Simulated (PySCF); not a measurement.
Gas-phase reaction: 4 C₂F₆ + C₄H₈ (cis-2-butene) → 4 CH₂CF₂ + 4 CF₄

Computed with PySCF and rigid-rotor harmonic-oscillator thermochemistry at 1 bar. S°(298 K) at PBE0/def2-TZVP differs from the NASA 1993 table for C₄H₈ (cis-2-butene) (-6 J/mol/K); whether the harmonic model or the table's entry is off was not settled. † marks an energy on the PBE0/def2-TZVP geometry and frequencies; other levels use their own. 6-31G* has spherical d functions here. All species are closed-shell singlets. B3LYP is the form with VWN-RPA correlation. The harmonic model lacks anharmonicity and excited electronic states, which grow with temperature; levels with a mode under 35 cm⁻¹ are left out. Internal rotation in C₂F₆, C₄H₈ (cis-2-butene) is treated as a harmonic vibration of one conformer, which makes the entropy rough.

ΔH° and ΔS° at 298 K: B3LYP/6-31G* 251 kJ, 473 J/K; B3LYP/def2-TZVP† 168 kJ, 482 J/K; BLYP/def2-TZVP† 123 kJ, 482 J/K.

Question: With the heat capacities included, give log10 K (1 bar) at 1000, 1200, 1400, 1800, 2500 K from B3LYP/6-31G*, B3LYP/def2-TZVP†, BLYP/def2-TZVP†.

Answer: 
```csv
T (K),B3LYP/6-31G*,B3LYP/def2-TZVP†,BLYP/def2-TZVP†
1000,10.8,15.6,17.9
1200,12.7,16.8,18.8
1400,14.0,17.6,19.3
1800,15.7,18.6,19.9
2500,17.1,19.3,20.2
```
